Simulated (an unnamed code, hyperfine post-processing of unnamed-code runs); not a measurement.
## Hyperfine shifts in LiGdS2 from spin-polarised DFT

Aim: the shifts that the unpaired electrons of Gd give to the NMR lines of 7Li and 33S in LiGdS2 at 320 K.

Method: DFT, PBEsol+U, plane-wave PAW, default files (PAW set soft_2), collinear spin, scalar-relativistic, in the unnamed code.

## (1) The structure

The structure is trigonal, space group R-3m (No. 166). The conventional cell has a = 3.955 Å, b = 3.955 Å, c = 18.506 Å, α = 90.00°, β = 90.00°, γ = 120.00°. Nearest to Gd lie 6 S at 2.76 Å. S has 3 Li at 2.75 Å and 3 Gd at 2.76 Å nearest. Nearest to Li lie 6 S at 2.75 Å. Farther neighbours and most contacts between anions are not listed.

The cell is a computed entry of the Materials Project; it need not be the form that is stable at ambient conditions. The run's cell holds 8 atoms, a multiple of the primitive cell, so that one ion can be reversed against another. The atoms were relaxed beforehand at this level of theory at fixed cell, with all moments parallel.

## (2) All moments parallel

The hyperfine field is read from the state with all Gd moments parallel, which stands for the saturated paramagnet. A Hubbard U holds the open shell closer to the ion than the plain functional does, which changes how much spin reaches the ligands.

The input, input.yaml:

```yaml
crystal:
  lattice:
    - [-1.97745904, 3.42505952, 0.0]
    - [-7.90983614, 0.0, 0.0]
    - [-1.97745904, 1.14168651, 6.16876602]
  atoms:
    - { symbol: Gd, position: [0.0, 0.0, 0.0], spin: 7.0 }
    - { symbol: Gd, position: [0.0, 0.5, 0.0], spin: 7.0 }
    - { symbol: S, position: [0.2497954096, 0.1249068552, 0.2505954705] }
    - { symbol: S, position: [0.2497954096, 0.6249068552, 0.2505954705] }
    - { symbol: S, position: [0.7502045904, 0.3750931448, 0.7494045295] }
    - { symbol: S, position: [0.7502045904, 0.8750931448, 0.7494045295] }
    - { symbol: Li, position: [0.5, 0.25, 0.5] }
    - { symbol: Li, position: [0.5, 0.75, 0.5] }
magnetization:
  spin_polarized: true
kpoints:
  mp_grid: { grid: [7, 7, 7] }
scf:
  lower_state_search: "off"
  occupations: { method: fermi_dirac, width: 0.02 }
hamiltonian:
  xc: pbesol
  hubbard: [{ species: Gd, l: f, u_eff: 8 }]
output:
  efg:
    contact_densities: true
    quadrupole_moments_barn: { Gd: 1.27, S: -0.0694, Li: -0.0401 }
  forces: false
  write_density: true
  write_potential: true
  elf: true
  volumetric_format: npy
```

Launch:

```bash
$ dft run input.yaml --threads 4 --pin off --max-ram 8192MiB --backend cpu --events-out ev --progress --plain --runs-dir out
```

Numbers of over 12 decimals in the logs are rounded to 6 here.

Output:

```text
[a pick of lines, long numbers rounded; other set-up, energy and force rows are left out]
Functional definition: PBEsol
Crystal: 8 atoms, lattice volume = 167.122 Å³
Basis set: ecut = 420 eV, 3281 PW (Γ)
Symmetry: 8 space group operations
Magnetic group: BNS 12.58 (UNI 65), of the structure as read, at distance tolerance 5.5e-5 Å
k-points: 100 of 343
Functional: x = pbesol(κ = 0.804, μ = 0.123457), c = pbesol(β = 0.046)
SCF iter   1: F=—  HF=-22410.482370 eV  |F-HF|=—  |Δ(HF+E_count)|=         —  Δρ=1.76e-1 (↑1.67e-1 ↓1.76e-1)  dr2=5.63e0  dr2_m=4.44e1  M=14.000 μB ∫|m|=15.144 μB  β_m=1.00  ethr=3.10e-3  ⟨swp⟩=6.8  Hψ=35566  notcnv=0
preconditioner: auto → Resta (q_TF=auto, 2.337 Å⁻¹)  ε∞=5.0  [insulator: Δε(μ)=0.908 eV  Ē_g=10.365 eV  σ=0.020 eV  W_gap=1.00  n_scr=38 (ndim 8)  ℏωp=20.7 eV  f_vac=0.000  D(μ)=0.00/eV (n_scr^D=0)  ε∞_Penn≈5.0]
SCF iter   2: F=—  HF=-22403.029563 eV  |F-HF|=—  |Δ(HF+E_count)|=    7.45e0  Δρ=1.96e-2 (↑1.52e-2 ↓1.96e-2)  dr2=1.97e0  dr2_m=2.44e-1  M=14.000 μB ∫|m|=14.696 μB  β_m=1.00  ethr=3.10e-3  ⟨swp⟩=3.0  Hψ=21533  notcnv=0  defer=770
SCF iter   3: F=—  HF=-22408.858991 eV  |F-HF|=—  |Δ(HF+E_count)|=    5.83e0  Δρ=4.94e-3 (↑4.94e-3 ↓3.77e-3)  dr2=1.30e-1  dr2_m=2.08e-3  M=14.000 μB ∫|m|=14.504 μB  β_m=1.00  ethr=2.99e-3  ⟨swp⟩=3.8  Hψ=21139  notcnv=0  defer=729
SCF iter   4: F=—  HF=-22412.640707 eV  |F-HF|=—  |Δ(HF+E_count)|=    3.78e0  Δρ=2.64e-3 (↑2.64e-3 ↓2.28e-3)  dr2=3.75e-2  dr2_m=2.47e-3  M=14.000 μB ∫|m|=14.449 μB  β_m=0.30  ethr=1.98e-4  ⟨swp⟩=4.0  Hψ=22656  notcnv=0  defer=742
SCF iter   5: F=—  HF=-22414.375175 eV  |F-HF|=—  |Δ(HF+E_count)|=    1.73e0  Δρ=2.11e-3 (↑2.11e-3 ↓1.57e-3)  dr2=2.90e-3  dr2_m=4.33e-3  M=14.000 μB ∫|m|=14.441 μB  β_m=0.30  ethr=5.68e-5  ⟨swp⟩=3.7  Hψ=22608  notcnv=0  defer=721
SCF iter   6: F=—  HF=-22415.188690 eV  |F-HF|=—  |Δ(HF+E_count)|=   8.14e-1  Δρ=1.75e-3 (↑1.67e-3 ↓1.75e-3)  dr2=1.24e-3  dr2_m=4.06e-3  M=14.000 μB ∫|m|=14.432 μB  β_m=0.65  ethr=4.39e-6  ⟨swp⟩=3.0  Hψ=20010  notcnv=0  defer=712
SCF iter   7: F=—  HF=-22415.993059 eV  |F-HF|=—  |Δ(HF+E_count)|=   8.04e-1  Δρ=1.49e-3 (↑1.49e-3 ↓4.56e-4)  dr2=1.95e-3  dr2_m=1.41e-3  M=14.000 μB ∫|m|=14.409 μB  β_m=0.61  ethr=1.88e-6  ⟨swp⟩=4.7  Hψ=30032  notcnv=0  defer=709
SCF iter   8: F=—  HF=-22415.991703 eV  |F-HF|=—  |Δ(HF+E_count)|=   1.36e-3  Δρ=3.92e-4 (↑3.49e-4 ↓3.92e-4)  dr2=4.66e-5  dr2_m=2.02e-4  M=14.000 μB ∫|m|=14.412 μB  β_m=0.67  ethr=1.88e-6  ⟨swp⟩=3.8  Hψ=21455  notcnv=0  defer=705
SCF iter   9: F=—  HF=-22415.992013 eV  |F-HF|=—  |Δ(HF+E_count)|=   3.10e-4  Δρ=1.83e-4 (↑1.83e-4 ↓1.29e-4)  dr2=1.41e-5  dr2_m=3.47e-5  M=14.000 μB ∫|m|=14.412 μB  β_m=0.83  ethr=7.07e-8  ⟨swp⟩=2.3  Hψ=18845  notcnv=0  defer=705
SCF iter  10: F=—  HF=-22415.992044 eV  |F-HF|=—  |Δ(HF+E_count)|=   3.10e-5  Δρ=3.14e-5 (↑3.14e-5 ↓2.36e-5)  dr2=1.21e-6  dr2_m=9.53e-7  M=14.000 μB ∫|m|=14.413 μB  β_m=0.92  ethr=2.13e-8  ⟨swp⟩=2.0  Hψ=14956  notcnv=0  defer=705
iter 11 met the thresholds in force, and the SCF goes on: an eigenvalue changes by 0.09 meV, over its tolerance of 0.06 meV (output.eigenvalues, Limitations)
SCF iter  11: F=-22415.992046 eV  HF=-22415.992046 eV  |F-HF|=2.45e-8  |Δ(HF+E_count)|=   1.57e-6  Δρ=3.30e-6 (↑3.05e-6 ↓3.30e-6)  dr2=6.69e-8  dr2_m=4.89e-9  M=14.000 μB ∫|m|=14.413 μB  β_m=0.93  ethr=1.52e-10  ⟨swp⟩=11.1  Hψ=44514  notcnv=0
SCF iter  12: F=-22415.992046 eV  HF=-22415.992046 eV  |F-HF|=1.06e-10  |Δ(HF+E_count)|=   4.05e-8  Δρ=5.45e-7 (↑5.19e-7 ↓5.45e-7)  dr2=2.71e-9  dr2_m=3.17e-11  M=14.000 μB ∫|m|=14.413 μB  ethr=1.01e-10  ⟨swp⟩=1.1  Hψ=23873  notcnv=0
SCF 1 converged in 12 iterations: F = -22415.992046 eV  dr2 = 2.71e-9
SCF converged after 12 iterations
an eigenvalue changed by more than its tolerance at an iteration that met the thresholds in force, so the SCF went on 1 time: the last check found none over its tolerance
Magnetization: 14.0000 μB (40.0000 up, 26.0000 down)
Absolute magnetization: 14.4129 μB (∫|ρ↑−ρ↓|, with the PAW one-centre terms)
Per-site moments (μB) at R_I (Å): [(6.986045, 1.137431), (6.986045, 1.137431), (-0.040669, 1.135742), (-0.040669, 1.135742), (-0.040669, 1.135742), (-0.040669, 1.135742), (-0.00448353, 1.135742), (-0.00448353, 1.135742)]
Free energy (F): -22415.992046 eV
Fermi energy:    7.768350 eV
--- PAW observables at the nuclei: V_zz in 10²¹ V/m², potentials from the cell's mean, atoms counted from 1 ---
  atom   1  Gd V_zz =    +2.621165   η = 0.0032   by run symmetry: allowed   C_q = +80.4919 MHz
            electrostatic potential = -11771.123373 V   contact ρ = 3977475.458992 e/Å³   contact ρ_s (e/Å³): all electrons +5.824235, valence +77.429898
  atom   2  Gd V_zz =    +2.621165   η = 0.0032   by run symmetry: allowed   C_q = +80.4919 MHz
            electrostatic potential = -11771.123373 V   contact ρ = 3977475.458992 e/Å³   contact ρ_s (e/Å³): all electrons +5.824235, valence +77.429898
  atom   3  S  V_zz =    -0.366809   η = 0.0297   by run symmetry: allowed   C_q = +0.6155 MHz
            electrostatic potential = -1634.586402 V   contact ρ = 19698.488946 e/Å³   contact ρ_s (e/Å³): all electrons -0.218556, valence -0.231881
  atom   4  S  V_zz =    -0.366809   η = 0.0297   by run symmetry: allowed   C_q = +0.6155 MHz
            electrostatic potential = -1634.586402 V   contact ρ = 19698.488946 e/Å³   contact ρ_s (e/Å³): all electrons -0.218556, valence -0.231881
  atom   5  S  V_zz =    -0.366809   η = 0.0297   by run symmetry: allowed   C_q = +0.6155 MHz
            electrostatic potential = -1634.586402 V   contact ρ = 19698.488946 e/Å³   contact ρ_s (e/Å³): all electrons -0.218556, valence -0.231881
  atom   6  S  V_zz =    -0.366809   η = 0.0297   by run symmetry: allowed   C_q = +0.6155 MHz
            electrostatic potential = -1634.586402 V   contact ρ = 19698.488946 e/Å³   contact ρ_s (e/Å³): all electrons -0.218556, valence -0.231881
  atom   7  Li V_zz =    +0.020487   η = 0.0044   by run symmetry: allowed   C_q = -0.0199 MHz
            electrostatic potential = -169.205953 V   contact ρ = 92.774261 e/Å³   contact ρ_s (e/Å³): all electrons -0.011492, valence -0.011052
  atom   8  Li V_zz =    +0.020487   η = 0.0044   by run symmetry: allowed   C_q = -0.0199 MHz
            electrostatic potential = -169.205953 V   contact ρ = 92.774261 e/Å³   contact ρ_s (e/Å³): all electrons -0.011492, valence -0.011052
--- Band table (eV; the first three rows and the last of 200) ---
  k-point 0 ↑: bands = ["-37.5341", "-37.5335", "-37.3124", "-37.2989", "-14.8851", "-14.7829", "-14.7040", "-14.6449", "-14.5818", "-14.5818", "-4.9073", "-4.2779", "-3.8349", "-3.7692", "-1.0376", "-1.0376", "-1.0366", "-1.0352", "-1.0235", "-1.0074", "-1.0038", "-0.9974", "-0.9973", "-0.9926", "-0.9894", "-0.9586", "-0.9504", "-0.9278", "3.1885", "3.4616", "4.4399", "4.5653", "4.8616", "4.9590", "4.9590", "5.8366", "6.2810", "6.8167", "6.8167", "7.0191", "9.2111", "9.8474", "9.8475", "10.5145", "11.0657", "11.6375", "11.8281", "11.8849"]
  k-point 1 ↑: bands = ["-37.5341", "-37.5335", "-37.3124", "-37.2990", "-14.8852", "-14.7833", "-14.7041", "-14.6449", "-14.5818", "-14.5818", "-4.8690", "-4.2594", "-3.8861", "-3.7881", "-1.0376", "-1.0376", "-1.0366", "-1.0351", "-1.0236", "-1.0075", "-1.0041", "-0.9974", "-0.9974", "-0.9927", "-0.9894", "-0.9586", "-0.9584", "-0.9292", "3.3302", "3.3899", "4.2639", "4.8945", "4.9069", "4.9738", "4.9738", "5.8573", "6.2074", "6.7321", "6.7884", "6.7884", "9.0870", "9.8616", "9.8616", "10.3667", "11.3270", "11.8551", "11.8568", "11.8876"]
  k-point 2 ↑: bands = ["-37.5341", "-37.5335", "-37.3124", "-37.2989", "-14.8852", "-14.7840", "-14.7043", "-14.6449", "-14.5818", "-14.5818", "-4.7654", "-4.2111", "-4.0182", "-3.8371", "-1.0378", "-1.0377", "-1.0367", "-1.0349", "-1.0236", "-1.0079", "-1.0049", "-0.9974", "-0.9974", "-0.9929", "-0.9895", "-0.9756", "-0.9586", "-0.9321", "3.2387", "3.7223", "4.2009", "5.0083", "5.0083", "5.0296", "5.2967", "5.9207", "6.0231", "6.0760", "6.7248", "6.7248", "8.7935", "9.8835", "9.8836", "10.1110", "11.8934", "11.9028", "11.9514", "12.1639"]
  k-point 99 ↓: bands = ["-37.5362", "-37.5360", "-34.2279", "-34.2237", "-12.6701", "-12.6535", "-12.5558", "-12.5188", "-12.4822", "-12.4531", "-4.1216", "-3.9625", "-3.9156", "-3.9021", "3.9254", "3.9442", "4.0112", "4.5498", "4.5861", "5.0317", "5.0702", "5.1190", "5.2789", "5.7894", "5.9298", "6.4145", "10.1976", "10.2101", "11.0398", "11.1042", "11.6325", "11.9808", "12.0257", "12.0859", "12.0877", "12.0919", "12.1879", "12.2034", "12.2473", "12.2594", "12.3422", "12.3442", "12.3762", "12.4588", "12.5300", "12.6524", "12.7027", "13.0946"]
Occupation matrices written to <dir>
```

Elapsed: 88 s, on 4 threads of Arm Neoverse N1, shared host; peak memory 1.6 GiB; 5.4 min of CPU time.

The cell holds 14.00 μB on 2 Gd, so S = 3.50. The contact field is B = (2μ₀/3) μB ρ_s, 7.769 T for 1 e/Å³, and A_iso = γB/(2πS) sums over all ions. The valence part leaves out the polarisation of the shells that the files keep in the core (H has none; for Li and Na most or all inner electrons count as valence):

```csv
site,atom,atoms in cell,links to Gd,field (T),valence part (T),A_iso (MHz)
Li,7,2,12 Gd through links of 88° (12) and 180° (6),-0.0893,-0.0859,-0.422
S,3,4,bonded to 3 Gd at 2.76 Å,-1.70,-1.80,-1.59
```

Spin density in the bc plane at fractional x = 0.000, with atoms of Gd within 0.2 Å of it.

Values in units of 1e0 e/Å³, 10 rows by 16 columns, each cell a mean:
```
6.2 1.8 0.1 0.0 0.0 0.0 0.2 2.7 6.2 1.8 0.1 0.0 0.0 0.0 0.2 2.7
0.1 0.1 0.0 0.0 0.0 0.0 0.0 0.0 0.1 0.1 0.0 0.0 0.0 0.0 0.0 0.0
0.0 0.0 0.0 0.0 0.0 0.0 0.0 0.0 0.0 0.0 0.0 0.0 0.0 0.0 0.0 0.0
0.0 0.0 0.0 0.0 0.0 0.0 0.0 0.0 0.0 0.0 0.0 0.0 0.0 0.0 0.0 0.0
0.0 0.0 0.0 0.0 0.0 0.0 0.0 0.0 0.0 0.0 0.0 0.0 0.0 0.0 0.0 0.0
0.0 0.0 0.0 0.0 0.0 0.0 0.0 0.0 0.0 0.0 0.0 0.0 0.0 0.0 0.0 0.0
0.0 0.0 0.0 0.0 0.0 0.0 0.0 0.0 0.0 0.0 0.0 0.0 0.0 0.0 0.0 0.0
0.0 0.0 0.0 0.0 0.0 0.0 0.0 0.0 0.0 0.0 0.0 0.0 0.0 0.0 0.0 0.0
0.4 0.0 0.0 0.0 0.0 0.0 0.1 0.6 0.4 0.0 0.0 0.0 0.0 0.0 0.1 0.6
8.4 1.4 0.0 0.0 0.0 0.0 0.7 6.8 8.4 1.4 0.0 0.0 0.0 0.0 0.7 6.8
```
Columns run along b (7.9 Å), rows up along c (6.6 Å). Atoms in or near the plane, at fractional coordinates: Gd at (0.00, 0.00), Gd at (0.50, 0.00).

## (3) One ion reversed at a time

Above the ordering point the moments are not free: their couplings set the Weiss constant, which scales every shift. Reversing one ion measures these couplings, and shows at once how much of each shift that ion sends.

input.yaml: that of step 2 with these lines changed.

```diff
@@ -6,3 +6,3 @@
   atoms:
-    - { symbol: Gd, position: [0.0, 0.0, 0.0], spin: 7.0 }
+    - { symbol: Gd, position: [0.0, 0.0, 0.0], spin: -7.0 }
     - { symbol: Gd, position: [0.0, 0.5, 0.0], spin: 7.0 }
@@ -29,5 +29 @@
   forces: false
-  write_density: true
-  write_potential: true
-  elf: true
-  volumetric_format: npy
```

Output:

```text
[a pick of lines, long numbers rounded; other set-up, energy and force rows are left out]
[...]
atom   1  Gd V_zz =    +2.641451   η = 0.0090   by run symmetry: allowed   C_q = +81.1149 MHz
[...]
atom   2  Gd V_zz =    +2.641451   η = 0.0090   by run symmetry: allowed   C_q = +81.1149 MHz
[...]
atom   3  S  V_zz =    -0.360583   η = 0.0272   by run symmetry: allowed   C_q = +0.6051 MHz
[...]
atom   4  S  V_zz =    -0.360583   η = 0.0272   by run symmetry: allowed   C_q = +0.6051 MHz
[...]
atom   5  S  V_zz =    -0.360583   η = 0.0272   by run symmetry: allowed   C_q = +0.6051 MHz
[...]
atom   6  S  V_zz =    -0.360583   η = 0.0272   by run symmetry: allowed   C_q = +0.6051 MHz
[...]
atom   7  Li V_zz =    +0.020539   η = 0.0035   by run symmetry: allowed   C_q = -0.0199 MHz
[...]
atom   8  Li V_zz =    +0.020539   η = 0.0035   by run symmetry: allowed   C_q = -0.0199 MHz
[...]
Occupation matrices written to <dir>
```

Run time: 34 s. Hardware: 4 threads; peak memory 1.5 GiB.

The parallel state has -22415.9920 eV at zero smearing. Each flip reverses one ion with all its periodic images. It gives an energy and, by half the change of the contact field, the share of that set of ions in each shift at 320 K (ppm; atoms of one site can get unlike shares):

```csv
atom reversed,energy (eV),change (meV),Li,S
Gd1,-22415.9927,-0.7,-281,-6950 / -3740
```

In mean-field theory Θ = ΔE (S + 1) / (6 S k_B): Θ = -2 K. Couplings between an ion and its own images are missing, and in this cell images lie no farther than 1.2 times the shortest distance between magnetic ions, so couplings that may matter are lost and this Θ is not relied on. Θ = 0 is used for the shifts.

## (4) Cost against result

Spin transfer to the ligands hangs on how far the functional delocalises the open shell, so other levels show how much the fields depend on it.

Contact fields (T) with all moments parallel; times on 4 threads of Arm Neoverse N1, shared host. PBE0 ran on a 5×5×5 mesh, against 7×7×7 for the first row. Each level takes the cutoff that its files ask for.

```csv
level,moment (μB),time,Li,S
PBEsol +U Gd 8 eV,14.00,88 s,-0.0893,-1.70
"PBEsol, all-electron datasets",14.00,2 min,-0.0605,-1.01
r2SCAN,14.00,2.8 min,-0.101,-2.18
PBE0,14.00,8.4 min,-0.0747,-1.52
```

## (5) From fields to shifts

The shift is δ = B · g μB (S + 1) / (3 k_B (T − Θ)) with g = 2; at 320 K and Θ = 0 K one tesla gives 6297 ppm. The anisotropy is a sum over point dipoles on the Gd ions, scaled alike; on atoms bound to Gd, spin in their own p shell adds an anisotropy that this leaves out.

```csv
site,nucleus,δ_iso (ppm),reduced anisotropy (ppm),asymmetry
Li,7Li,-562,3410,0.00
S,33S,-10700,-210,0.00
```

The reduced anisotropy is δ_zz − δ_iso, with zz the principal value farthest from δ_iso. The flips give a small Θ, as is common among 4f⁷ ions.

7Li MAS at 4.7 T (77.8 MHz), 60 kHz, 320 K; contact and dipolar shift alone, no orbital or quadrupolar part; lines under 1.5 % of the strongest are left out. Lines of the NMR spectrum (strongest = 100):

```csv
position (ppm),label,intensity
-3648.0,Li -4,2.0
-2876.6,Li -3,11
-2105.1,Li -2,63
-1333.7,Li -1,100
-562.3,Li centre,47
209.2,Li +1,14
980.6,Li +2,51
1752.0,Li +3,25
2523.5,Li +4,13
3294.9,Li +5,3.8
```

## (6) Summary of results

```json
{
 "spin of Gd": "3.50",
 "Weiss constant, mean field (rough, not used)": "-2 K",
 "7Li contact shift at 320 K, Θ = 0 K": "-562 ppm",
 "33S contact shift at 320 K, Θ = 0 K": "-10700 ppm"
}
```

In words: At 320 K the Gd moments shift 7Li on Li by -562 ppm and 33S on S by -10700 ppm, scaled with a pure Curie law. No measured Weiss constant is at hand, and the one from single flips is too rough to scale with, so the shifts are given for a pure Curie law; each 30 K of Θ would move them by about 9 %. Over the levels shown that keep the moment, the field at Li runs from -0.101 T (r2SCAN) to -0.0605 T (PBEsol, ae). 2 further runs of this session (trial settings, or flips that did not finish) are not shown. The shift of Li is negative: the spin density at the nucleus is opposite to the Gd moments, the mark of spin polarisation outweighing delocalisation. All this holds only well above the ordering temperature and the strongest exchange, neither of which is computed. The orbital (chemical) shift and the pseudocontact shift from g anisotropy are not included. The contact density that the log prints at Gd itself is not to be used: it has the opposite sign to measured fields of 4f⁷ ions. Fields at its neighbours can be tens of per cent off. For anions bound to the magnetic ion the point-dipole anisotropy lacks the spin in their own p orbitals, and their lines are broad and relax fast. The dipole sum is for a spherical crystallite; bulk susceptibility, which broadens real lines, and quadrupolar couplings are left out.

[Logs are printed without paths, hosts, clocks, repeated set-up lines and the standing remarks that a program may print on its own settings, such as how far it seeks lower states.]

[Hosts, paths, dates, database ids (printed as entryN), source tags and the programs' standing remarks are cut or masked in the printed files.]
